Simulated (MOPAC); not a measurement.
A run for MOPAC: PM3 on MgS+, 2S+1 = 2, a spin state set in the input, which need not be the lowest, a point of a bond scan (R = 2.456 Å). Charge +1.

```
PM3 1SCF PRECISE CHARGE=1 UHF MS=0.5 THREADS=1
MgS

Mg     0.00000000 1     0.00000000 1     0.00000000 1
S      0.00000000 1     0.00000000 1     2.45587000 1
```

Output:

```
*******************************************************************************
 **                                                                           **
 **                              MOPAC v23.2.5                                **
 **                                                                           **
 *******************************************************************************
 ** MOPAC's Digital Object Identifier: https://doi.org/10.5281/zenodo.6511958 **
 **                                                                           **
 ** Please cite the open-source release paper for use of this MOPAC version:  **
 ** J. E. Moussa and J. J. P. Stewart (2026)                                  **
 ** MOPAC: An open-source semiempirical molecular orbital program             **
 ** J. Open Source Softw., 11(119), 8025, https://doi.org/10.21105/joss.08025 **
 *******************************************************************************

                              PM3 CALCULATION RESULTS

 *******************************************************************************
 *  PM3        - The PM3 Hamiltonian to be used
 *  UHF        - UNRESTRICTED HARTREE-FOCK CALCULATION
 *
 *
 *
 *                 CHARGE ON SYSTEM = +1
 *
 *
 *
 *  MS=        - IN MECI, MAGNETIC COMPONENT OF SPIN =  0.5
 *  PRECISE    - TIGHTER CRITERIA TO BE USED
 *  1SCF       - DO 1 SCF AND THEN STOP
 *  THREADS=1  - MULTI-THREADING NOT USED
 *  T=         - A TIME OF 172800.0 SECONDS REQUESTED
 *  DUMP=N     - RESTART FILE WRITTEN EVERY 7200.0 SECONDS REQUESTED
 *******************************************************************************
PM3 1SCF PRECISE CHARGE=1 UHF MS=0.5 THREADS=1
 MgS

   ATOM   CHEMICAL          X               Y               Z
  NUMBER   SYMBOL      (ANGSTROMS)     (ANGSTROMS)     (ANGSTROMS)

     1      Mg          0.00000000  *   0.00000000  *   0.00000000  *
     2       S          0.00000000  *   0.00000000  *   2.45587000  *



          CARTESIAN COORDINATES

    NO.       ATOM           X           Y           Z

     1        Mg          0.0000      0.0000      0.0000
     2         S          0.0000      0.0000      2.4559

 Mg: (PM3): J. J. P. STEWART, J. COMP. CHEM. 12, 320-341 (1991).
  S: (PM3): J. J. P. STEWART, J. COMP. CHEM. 10, 209 (1989).

           Empirical Formula: Mg S  =     2 atoms



      MOLECULAR POINT GROUP   :   C*v


          UHF CALCULATION, NO. OF ALPHA ELECTRONS =    4
                           NO. OF BETA  ELECTRONS =    3

 -------------------------------------------------------------------------------
 PM3 1SCF PRECISE CHARGE=1 UHF MS=0.5 THREADS=1
 MgS



     1SCF WAS SPECIFIED, SO BFGS WAS NOT USED
     SCF FIELD WAS ACHIEVED


                              PM3 CALCULATION
                                                       MOPAC v23.2.5 Linux




          FINAL HEAT OF FORMATION =        243.83833 KCAL/MOL =    1020.21956 KJ/MOL


          COSMO AREA              =         86.27 SQUARE ANGSTROMS
          COSMO VOLUME            =         69.28 CUBIC ANGSTROMS

          IONIZATION POTENTIAL    =         13.506638 EV
          ALPHA SOMO LUMO (EV)    =        -17.346 -7.064
          BETA  SOMO LUMO (EV)    =        -13.507 -7.496
          NO. OF ALPHA ELECTRONS  =          4
          NO. OF BETA  ELECTRONS  =          3
          MOLECULAR WEIGHT        =         56.3650         POINT GROUP:  C*v

          MOLECULAR DIMENSIONS (Angstroms)

            Atom       Atom       Distance
            S     2   Mg     1     2.45587
            S     2   Mg     1     0.00000
           Mg     1    S     2     0.00000


          SCF CALCULATIONS        =          1





   ATOM   CHEMICAL          X               Y               Z
  NUMBER   SYMBOL      (ANGSTROMS)     (ANGSTROMS)     (ANGSTROMS)

     1      Mg          0.00000000  *   0.00000000  *   0.00000000  *
     2       S          0.00000000  *   0.00000000  *   2.45587000  *

                             CARTESIAN COORDINATES

   1   Mg        0.000000000     0.000000000     0.000000000
   2    S        0.000000000     0.000000000     2.455870000


           Empirical Formula: Mg S  =     2 atoms



      MOLECULAR POINT GROUP   :   C*v


          ALPHA EIGENVALUES
 -31.26357 -18.31958 -18.08291 -17.34604  -7.06362  -6.58549  -6.46308  -6.42778


           BETA EIGENVALUES
 -23.27176 -14.83474 -13.50664  -7.49640  -7.36592  -7.21670  -6.09256  -6.02590


              NET ATOMIC CHARGES AND DIPOLE CONTRIBUTIONS

  ATOM NO.   TYPE          CHARGE      No. of ELECS.   s-Pop       p-Pop
    1         Mg           0.645631        1.3544     0.17930     1.17507
    2          S           0.354369        5.6456     1.95752     3.68811
 DIPOLE           X         Y         Z       TOTAL
 POINT-CHG.     0.000     0.000    -2.529     2.529
 HYBRID        -0.000     0.000    -1.925     1.925
 SUM           -0.000     0.000    -4.454     4.454


          ATOMIC ORBITAL ELECTRON POPULATIONS

     Atom    s        px        py        pz
    1 Mg   0.17930   0.89898   0.00572   0.27037
    2  S   1.95752   1.10102   0.99428   1.59281


                    (SZ)    =    0.500000
                    (S**2)  =    1.674171


          ATOMIC ORBITAL SPIN POPULATIONS

    Atom   Total    s     px     py     pz
         Atomic
    1 Mg -1.1172 -0.109 -0.886  0.006 -0.128
    2  S  2.1172  0.018  0.886  0.994  0.219

 **********************
 *                    *
 * JOB ENDED NORMALLY *
 *                    *
 **********************




 == MOPAC DONE ==
```

The run finished. Its determinant has ⟨S²⟩ = 1.67, a mixture of spin states.

Cost: roughly 0.03 core-seconds.
